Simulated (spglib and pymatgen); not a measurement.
## AlSb₅Se₅Cl₄: a form to analyse

An unreduced description of a crystal follows.

```xyz
30
Lattice="-1.0393 -9.9144 -15.6039 6.7632 9.6803 1.8044 12.2766 3.9576 -3.9978" Properties=species:S:1:pos:R:3 pbc="T T T"
Al    17.2503     9.2213    -7.4999
Al    11.7959     3.9990    -5.9679
Cl    11.4534     5.4262    -7.5842
Cl     6.8609     5.7366    -4.4142
Cl     9.9087     3.5261    -5.0558
Cl     9.1677    -1.3281   -10.7701
Cl     7.2237     7.9763    -1.0309
Cl    13.1153     4.8681    -4.5021
Cl     9.5459     1.2864    -8.4391
Cl     5.3161     3.8365    -1.8858
Sb    12.2366    -3.0019   -16.9906
Sb     1.1166    -5.1950   -10.9644
Sb     9.0070    -3.3725   -13.8855
Sb    12.4536     3.5232   -10.5752
Sb     3.2766    -4.1750   -14.4987
Sb     5.9192    -0.9268    -8.8507
Sb     7.8504    -5.1370   -15.9139
Sb     6.1380     1.2647    -4.3845
Sb     3.8684    -1.6824    -6.8899
Sb    10.8503    10.1895    -0.6193
Se     3.2166     0.6770    -5.9534
Se    11.2637    -0.0522   -14.1023
Se     6.0111     1.6183    -8.1895
Se    10.1162     3.0702   -11.7947
Se     4.4665    -0.5995   -10.9716
Se    13.9964     0.8758   -16.4944
Se    13.5529     8.5857    -3.5166
Se    10.7584     7.6444    -1.2805
Se    14.0104     2.4301   -12.5773
Se     5.6141    -3.7219   -13.2792
```

Task: Reduce this cell to its standard setting and name the space group.

Result: Triclinic, point group -1, Pearson symbol aP30; the primitive cell holds 30 atoms. Sites, in one of the equivalent choices of origin:

Space group P-1 (No. 2); a = 9.7019 Å, b = 9.8393 Å, c = 11.9459 Å, α = 104.07°, β = 110.26°, γ = 99.74°

```csv
atom,site,symmetry,x,y,z
Al,2i,1,0.0742,0.3768,0.6995
Sb,2i,1,0.2193,0.7674,0.0610
Sb,2i,1,0.0952,0.9748,0.1913
Sb,2i,1,0.4217,0.1860,0.0847
Sb,2i,1,0.5752,0.1195,0.3147
Sb,2i,1,0.2977,0.3774,0.4152
Se,2i,1,0.7204,0.0783,0.0765
Se,2i,1,0.5018,0.1621,0.7730
Se,2i,1,0.1551,0.1938,0.1110
Se,2i,1,0.3571,0.1108,0.4042
Se,2i,1,0.5045,0.4855,0.3448
Cl,2i,1,0.1613,0.6743,0.3168
Cl,2i,1,0.0950,0.2052,0.5610
Cl,2i,1,0.1237,0.5851,0.6704
Cl,2i,1,0.7726,0.6067,0.1141
```

Structure: Materials Project mp-1192837, relaxed with DFT. Worked out with spglib and pymatgen to 0.01 Å.
